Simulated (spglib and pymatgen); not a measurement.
Space group Cmcm (No. 63); a = 5.111 Å, b = 12.236 Å, c = 4.683 Å, α = β = γ = 90.00°

```
atom  site  symmetry       x       y       z
----  ----  --------  ------  ------  ------
Sr      4c       m2m  0.0000  0.1330  0.7500
Pb      4c       m2m  0.0000  0.5839  0.2500
```

Problem. Expand the sites to the full conventional cell.

Solution. 8 atoms, in fractional coordinates:

```csv
atom,x,y,z
Sr,0.0000,0.1330,0.7500
Sr,0.0000,0.8670,0.2500
Sr,0.5000,0.3670,0.2500
Sr,0.5000,0.6330,0.7500
Pb,0.0000,0.4161,0.7500
Pb,0.0000,0.5839,0.2500
Pb,0.5000,0.0839,0.2500
Pb,0.5000,0.9161,0.7500
```

Structure: Materials Project mp-21093, relaxed with DFT. Analysis: spglib and pymatgen, 0.01 Å.
